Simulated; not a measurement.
# Starting-point dependence of the GW gap of BaNaBiWO6 (F-43m), part 2 of 2

How much of the starting functional survives in the G0W0 gap of BaNaBiWO6 (F-43m)?

G0W0 on several functionals, plane waves, PAW. Known limits of the many-body steps: not at the basis limit; no spin-orbit coupling.

So far. Step 2 (G0W0 on PBE): The gap on the mesh goes from 2.01 eV to 2.95 eV, a correction of +0.94 eV. Between the two edge states, bare exchange in place of the xc potential would open the gap by 7.83 eV, and correlation takes back 6.89 eV.

In doubt: masses and optical values from hybrid runs of this build are listed as unsure, which bears on the screening that GW takes from such a start.

### 3. G0W0 on r2SCAN

The same correction from a different start measures what one shot leaves open.

This step: G0W0 on r2SCAN, plane waves, PAW; PAW set soft_1.

Contents of input.yaml:

```yaml
crystal:
  lattice:
    - [0.0, 4.28260784, 4.28260784]
    - [4.28260784, 0.0, 4.28260784]
    - [4.28260784, 4.28260784, 0.0]
  atoms:
    - { symbol: Na, position: [0.75, 0.75, 0.75] }
    - { symbol: Ba, position: [0.25, 0.25, 0.25] }
    - { symbol: Bi, position: [0.0, 0.0, 0.0] }
    - { symbol: W, position: [0.5, 0.5, 0.5] }
    - { symbol: O, position: [0.7261785325, 0.2738214675, 0.2738214675] }
    - { symbol: O, position: [0.2738214675, 0.7261785325, 0.7261785325] }
    - { symbol: O, position: [0.7261785325, 0.7261785325, 0.2738214675] }
    - { symbol: O, position: [0.2738214675, 0.2738214675, 0.7261785325] }
    - { symbol: O, position: [0.2738214675, 0.7261785325, 0.2738214675] }
    - { symbol: O, position: [0.7261785325, 0.2738214675, 0.7261785325] }
kpoints:
  mp_grid: { grid: [4, 4, 4] }
hamiltonian:
  xc: r2scan
  pseudopotentials: { kind: paw, paw: { folder: soft_1 } }
scf:
  occupations: { method: fixed }
gw:
  n_empty_bands: 861
  ecut_chi: 180.0
  qp_bands: [v3, c3]
  qp_kpoints: band_edges
  screening: { model: contour_deformation }
```

Launch:

```
$ dft run input.yaml --threads 2 --pin off --max-ram 92160MiB --backend cuda --events-out ev --progress --plain --runs-dir out --devices 1 --max-vram 13GiB
```

Numbers of over 12 decimals in the logs are rounded to 6 here.

What it wrote:

```text
GPUs: using 1 of 1 available (devices: 1).
[...]
GPU FFT provider: cuFFT
GPU libraries: cuBLAS 13.8.2, cuFFT 12.4.0, cuSOLVER 12.3.4
Crystal: 10 atoms, lattice volume = 157.092 Å³
Basis set: ecut = 500 eV, 3943 PW (Γ), exchange–correlation on 180×180×180 points (64 copies of the dense FFT grid, shifted against one another)
Bands: 52, of which v1, the nominal top of the filled ones, is band 42 counted from 1 (41 counted from 0)
Symmetry: 24 space group operations
[...]
k-points: 8 of 64 (time reversal used)
[...]
GPU buffer pool allocated for 91125 grid points (all kernels)
[...]
SCF iter   1: F=—  HF=-33685.858624 eV  |F-HF|=—  |Δ(HF+E_count)|=         —  Δρ=7.61e-2  dr2=1.52e1  dr2_τ=9.77e-1  ethr=3.10e-3  ⟨swp⟩=5.1  Hψ=1387  notcnv=0  defer=50
[...]
SCF iter  10: F=-33682.686287 eV  HF=-33682.686287 eV  |F-HF|=2.14e-9  |Δ(HF+E_count)|=   3.19e-8  Δρ=1.88e-6  dr2=6.47e-9  dr2_τ=3.51e-10  ethr=1.19e-10  ⟨swp⟩=12.1  Hψ=1649  notcnv=0
SCF 1 converged in 10 iterations: F = -33682.686287 eV  dr2 = 6.47e-9
[...]
NSCF: frozen V_eff on 8 k-points
[...]
G₀W₀ screening: q 1/8
[... further progress lines ...]
[...]
SCF converged after 10 iterations
Free energy (F): -33682.686287 eV
[...]
Internal energy: -33682.686287 eV  (E = F + TS)
E sigma→0 (E₀):  -33682.686287 eV
Fermi energy:    8.102236 eV
[...]
--- Band table (eV; the first three rows and the last of 8) ---
  k-point 0: bands = [... 38 lower, 6.2872, 7.1477, 7.1477, 7.1477, 10.7760, 10.7760, 10.7760, 12.4913, ... 6 higher]
  k-point 1: bands = [... 38 lower, 6.9173, 6.9173, 7.0367, 7.4099, 10.6227, 10.8630, 10.8630, 12.5105, ... 6 higher]
  k-point 2: bands = [... 38 lower, 6.6427, 6.6427, 6.8922, 8.1022, 10.3798, 10.8535, 10.8535, 12.4337, ... 6 higher]
  k-point 7: bands = [... 38 lower, 6.4170, 6.7480, 6.8837, 7.1179, 10.8220, 10.9945, 11.4607, 12.4130, ... 6 higher]
[...]
0    40      7.1477   -25.7369     4.4603   -21.0172  0.7208     6.8871     6.8883  root
     0    41      7.1477   -25.7369     4.4603   -21.0172  0.7208     6.8871     6.8883  root
     0    42      7.1477   -25.7369     4.4603   -21.0172  0.7208     6.8871     6.8883  root
     0    43     10.7760   -14.9696    -4.4981   -20.1562  0.7688    11.4714    11.4645  root
     0    44     10.7760   -14.9696    -4.4981   -20.1562  0.7688    11.4714    11.4645  root
     0    45     10.7760   -14.9696    -4.4981   -20.1562  0.7688    11.4714    11.4645  root
     1    40      6.9173   -25.3488     4.4541   -20.6050  0.7201     6.6259     6.6276  root
     1    41      7.0367   -25.5924     4.4910   -20.8275  0.7196     6.7614     6.7628  root
[...]
7    42      7.1179   -25.6668     3.1181   -22.2656  0.7514     6.8337     6.8349  root
     7    43     10.8220   -14.6797    -4.5088   -19.8809  0.7699    11.5214    11.5144  root
     7    44     10.9945   -15.5881    -4.5058   -20.8320  0.7622    11.7409    11.7326  root
     7    45     11.4607   -16.7121    -4.7485   -22.2906  0.7474    12.3031    12.2906  root
```

The job ended after 61 s (1 × NVIDIA H100 80GB HBM3 (shared by 6 runs) with 2 threads of AMD EPYC 7R13 (Zen 3), shared host; peak memory 3.3 GiB).

Numbers from this step:

* bands summed: 903
* RPA ε∞ on this mesh (eigenvalues): 4.894, 4.894, 4.894
* plane waves in the screening matrix: 869
* q-points in the mesh: 64
* G0W0 gap on the mesh: 3.127 eV
* k of the valence top: 0, 0, -0.5
* k of the conduction bottom: 0, 0, -0.5
* starting gap on the mesh: 2.278 eV
* Z at the valence top: 0.7638
* Z at the conduction bottom: 0.7846
* least direct G0W0 gap on the computed points: 3.127 eV

Against the run with 4×4×4 mesh, 861 empty bands, screening to 180 eV, PAW set soft_1 files on PBE, the gap moves by +0.18 eV, while the start moved by +0.26 eV.

### 4. G0W0 on HSE06

This step: G0W0 on HSE06, plane waves, PAW; PAW set soft_1.

Edit input.yaml of step 3 so:

```diff
@@ -19,3 +19,3 @@
 hamiltonian:
-  xc: r2scan
+  xc: hse06
   pseudopotentials: { kind: paw, paw: { folder: soft_1 } }
```

What it wrote:

```text
GPUs: using 1 of 1 available (devices: 1).
[...]
davidson cushion auto → on  (no smearing: the cushion is to keep the highest requested band from converging to the state above it; pin scf.eigensolver.cushion to override)
[...]
GPU FFT provider: cuFFT
GPU libraries: cuBLAS 13.8.2, cuFFT 12.4.0, cuSOLVER 12.3.4
Crystal: 10 atoms, lattice volume = 157.092 Å³
Basis set: ecut = 420 eV, 3119 PW (Γ)
[...]
1    40      6.2075   -25.3797     4.1610   -21.3071  0.7468     6.2958     6.2960  root
     1    41      6.3299   -25.5981     4.1946   -21.5042  0.7463     6.4305     6.4307  root
[...]
7    42      6.5691   -25.5788     2.8321   -22.7258  0.7760     6.5480     6.5481  root
     7    43     11.1643   -14.0428    -4.3544   -18.7857  0.7949    11.5544    11.5528  root
     7    44     11.3442   -14.9972    -4.3552   -19.7771  0.7879    11.7709    11.7689  root
     7    45     11.8895   -16.2882    -4.5765   -21.3341  0.7734    12.3617    12.3589  root
[key lines of the parts left out:]
Free energy (F): -33638.725367 eV
Fermi energy:    7.634888 eV
```

Elapsed: 2.1 min, on 1 × NVIDIA H100 80GB HBM3 (shared by 6 runs) with 2 threads; peak memory 3.1 GiB.

Numbers from this step:

| Property | Result |
| --- | --- |
| bands summed | 903 |
| RPA ε∞ on this mesh (eigenvalues) | 4.233, 4.233, 4.233 |
| plane waves in the screening matrix | 869 |
| G0W0 gap on the mesh | 3.389 eV |
| k of the valence top | 0, 0, -0.5 |
| k of the conduction bottom | 0, 0, -0.5 |
| starting gap on the mesh | 2.996 eV |
| least direct G0W0 gap on the computed points | 3.389 eV |

Against the run with 4×4×4 mesh, 861 empty bands, screening to 180 eV, PAW set soft_1 files on r2SCAN, the gap moves by +0.26 eV, while the start moved by +0.72 eV.

### 5. Side by side

All on the 4×4×4 mesh with 861 empty bands and screening to 180 eV. Times are wall times on 1 × NVIDIA H100 80GB HBM3 (shared by 6 runs) with 2 threads of AMD EPYC 7R13 (Zen 3), shared host, good to a factor of about two.

| start | starting gap (eV) | shift (eV) | G0W0 gap (eV) | RPA ε∞ (harmonic mean) | Z (valence, conduction) | time |
| --- | --- | --- | --- | --- | --- | --- |
| PBE | 2.01 | +0.94 | 2.95 | 5.48 | 0.75, 0.78 | 56 s |
| r2SCAN | 2.28 | +0.85 | 3.13 | 4.89 | 0.76, 0.78 | 61 s |
| HSE06 | 3.00 | +0.39 | 3.39 | 4.23 | 0.79, 0.81 | 2.1 min |

How the two edges are built up, in eV (the quasiparticle level is the starting level plus Σx plus Σc less Vxc):

| run | edge | start | Σx | Σc | Vxc | Z | QP |
| --- | --- | --- | --- | --- | --- | --- | --- |
| PBE | valence top | 8.34 | -25.42 | 2.70 | -22.28 | 0.75 | 7.91 |
| PBE | conduction bottom | 10.35 | -13.31 | -4.19 | -18.00 | 0.78 | 10.86 |
| r2SCAN | valence top | 8.10 | -25.42 | 2.57 | -22.57 | 0.76 | 7.83 |
| r2SCAN | conduction bottom | 10.38 | -13.55 | -4.25 | -18.37 | 0.78 | 10.96 |
| HSE06 | valence top | 7.63 | -25.33 | 2.35 | -22.93 | 0.79 | 7.59 |
| HSE06 | conduction bottom | 10.63 | -12.87 | -4.10 | -17.32 | 0.81 | 10.98 |

For a hybrid start, Vxc holds its share of exact exchange.

### 6. Outcome

| Quantity | Value |
| --- | --- |
| G0W0@PBE | 2.95 eV (start 2.01 eV) |
| G0W0@r2SCAN | 3.13 eV (start 2.28 eV) |
| G0W0@HSE06 | 3.39 eV (start 3.00 eV) |
| known limits | not at the basis limit; no spin-orbit coupling |

In words: The starting gaps span 0.98 eV and the G0W0 gaps 0.44 eV. Between PBE and HSE06, 0.44 eV of the 0.98 eV survives, 45 %. HSE06 screens less than PBE (ε∞ 4.23 against 5.48). Of the 0.44 eV by which its G0W0 gap is higher, the correlation part gives +0.44 eV, and exchange with the one-particle terms, which follow the orbitals, +0.002 eV. The smallest correction, +0.39 eV, is on HSE06, the start nearest to reproducing itself. Bands and cutoff are finite, so the gap is not at the basis limit. The miss can reach some tenths of an eV and take either sign; the mesh is an error of its own. Where an edge is built on 6p states of lead, bismuth or thallium, scalar-relativistic gaps usually stand too wide, by a few tenths to over one eV. The many-body steps are scalar-relativistic: spin-orbit coupling is not in them.

[Paths, hosts, dates, memory and timing lines, banners, echoed tables and standing remarks are left out of the program output.]

[Logs are printed without paths, hosts, clocks, repeated set-up lines and the standing remarks that a program may print on its own settings, such as how far it seeks lower states.]

[Runs of the session that timed out or met a known fault of the program may be left out.]

[Cells called generated may have been cut or substituted from an entry of the Crystallography Open Database or the Materials Project.]

[Hosts, paths, dates, database ids (printed as entryN), source tags and the programs' standing remarks are cut or masked in the printed files.]
